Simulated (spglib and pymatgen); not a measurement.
## Mo(WS$_{3}$)$_{2}$: one structure

```cif
data_MoS6W2
_chemical_formula_sum 'Mo1 W2 S6'
_space_group_name_H-M_alt 'P-6m2'
_space_group_IT_number 187
_space_group_name_Hall 'P -6 2'
_cell_length_a 3.18470
_cell_length_b 3.18470
_cell_length_c 28.07782
_cell_angle_alpha 90.000
_cell_angle_beta 90.000
_cell_angle_gamma 120.000
loop_
_atom_site_label
_atom_site_type_symbol
_atom_site_symmetry_multiplicity
_atom_site_Wyckoff_symbol
_atom_site_fract_x
_atom_site_fract_y
_atom_site_fract_z
_atom_site_occupancy
Mo1 Mo 1 a 0.00000 0.00000 0.00000 1
W1 W 2 i 0.66667 0.33333 0.23105 1
S1 S 2 i 0.66667 0.33333 0.05524 1
S2 S 2 g 0.00000 0.00000 0.28658 1
S3 S 2 g 0.00000 0.00000 0.17550 1
```

Task: List the strongest reflections for Co Kα radiation (λ = 1.79026 Å).

Result: Simulated powder pattern, Co Kα, λ = 1.79026 Å (kinematic, ideal powder, no thermal factors, no anomalous dispersion; the 30 strongest lines at most, above 1 %, up to 2θ = 90°):

```json
[
 {"2θ (°)": "3.65", "d (Å)": "28.078", "I/Imax (%)": "100", "hkl": "(0001)"},
 {"2θ (°)": "7.31", "d (Å)": "14.039", "I/Imax (%)": "41", "hkl": "(0002)"},
 {"2θ (°)": "14.65", "d (Å)": "7.019", "I/Imax (%)": "22", "hkl": "(0004)"},
 {"2θ (°)": "18.34", "d (Å)": "5.616", "I/Imax (%)": "4.8", "hkl": "(0005)"},
 {"2θ (°)": "37.88", "d (Å)": "2.758", "I/Imax (%)": "4.6", "hkl": "(1 0 -1 0)"},
 {"2θ (°)": "38.63", "d (Å)": "2.706", "I/Imax (%)": "5.7", "hkl": "(1 0 -1 2)"},
 {"2θ (°)": "39.55", "d (Å)": "2.646", "I/Imax (%)": "1.3", "hkl": "(1 0 -1 3)"},
 {"2θ (°)": "40.82", "d (Å)": "2.567", "I/Imax (%)": "4.7", "hkl": "(1 0 -1 4)"},
 {"2θ (°)": "42.40", "d (Å)": "2.476", "I/Imax (%)": "1.4", "hkl": "(1 0 -1 5)"},
 {"2θ (°)": "44.26", "d (Å)": "2.376", "I/Imax (%)": "6.9", "hkl": "(1 0 -1 6)"},
 {"2θ (°)": "46.39", "d (Å)": "2.273", "I/Imax (%)": "7.0", "hkl": "(1 0 -1 7)"},
 {"2θ (°)": "51.34", "d (Å)": "2.066", "I/Imax (%)": "2.0", "hkl": "(1 0 -1 9)"},
 {"2θ (°)": "54.12", "d (Å)": "1.968", "I/Imax (%)": "2.1", "hkl": "(1 0 -1 10)"},
 {"2θ (°)": "57.09", "d (Å)": "1.873", "I/Imax (%)": "5.7", "hkl": "(1 0 -1 11)"},
 {"2θ (°)": "63.53", "d (Å)": "1.700", "I/Imax (%)": "1.6", "hkl": "(1 0 -1 13)"},
 {"2θ (°)": "68.41", "d (Å)": "1.592", "I/Imax (%)": "2.6", "hkl": "(1 1 -2 0)"},
 {"2θ (°)": "68.91", "d (Å)": "1.582", "I/Imax (%)": "1.2", "hkl": "(1 1 -2 2)"},
 {"2θ (°)": "70.40", "d (Å)": "1.553", "I/Imax (%)": "2.4", "hkl": "(1 1 -2 4)"},
 {"2θ (°)": "70.61", "d (Å)": "1.549", "I/Imax (%)": "1.4", "hkl": "(1 0 -1 15)"},
 {"2θ (°)": "85.17", "d (Å)": "1.323", "I/Imax (%)": "1.1", "hkl": "(2 0 -2 6)"},
 {"2θ (°)": "86.69", "d (Å)": "1.304", "I/Imax (%)": "1.3", "hkl": "(2 0 -2 7)"},
 {"2θ (°)": "88.60", "d (Å)": "1.282", "I/Imax (%)": "1.3", "hkl": "(1 1 -2 13)"}
]
```

Coordinates from mp-1025689 of the Materials Project (computed, not measured). By spglib and pymatgen, symprec 0.01 Å.
